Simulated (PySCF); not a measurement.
Gas-phase reaction: 4 H3SiNH2 + 2 NH ⇌ 6 NH2 + i-Si4H10

Method: PySCF energies plus ideal-gas RRHO corrections (1 bar). † marks an energy on the PBE0/def2-TZVP geometry and frequencies; other levels use their own. MP2 and CCSD(T) freeze the core. Open shells (unrestricted): NH (multiplicity 3), NH2 (multiplicity 2); the rest are closed-shell singlets. H3SiNH2: computed as isolated molecules; such fragments, hydroxides, amides, oligomers or adducts are transient or little studied in the gas. MP2 isn't extrapolated to the basis-set limit. CCSD(T) isn't extrapolated to the basis-set limit.

```tsv
level	ΔH°(298 K), kJ
CCSD(T)/def2-SVP†	691
HF/def2-TZVP†	642
M06-2X/def2-TZVP†	___
MP2/def2-TZVPP†	798
PBE/def2-SVP	667
PBE/def2-TZVP†	664
PBE0/def2-SVP†	___
PBE0/def2-TZVP	___
LDA/def2-TZVP†	814
ωB97M-V/def2-TZVP†	___
ωB97X-V/def2-TZVP†	721
```

Question: Some entries are withheld; supply them.

Answer: 
- M06-2X/def2-TZVP†, ΔH°(298 K), kJ: 789
- PBE0/def2-SVP†, ΔH°(298 K), kJ: 672
- PBE0/def2-TZVP, ΔH°(298 K), kJ: 678
- ωB97M-V/def2-TZVP†, ΔH°(298 K), kJ: 754
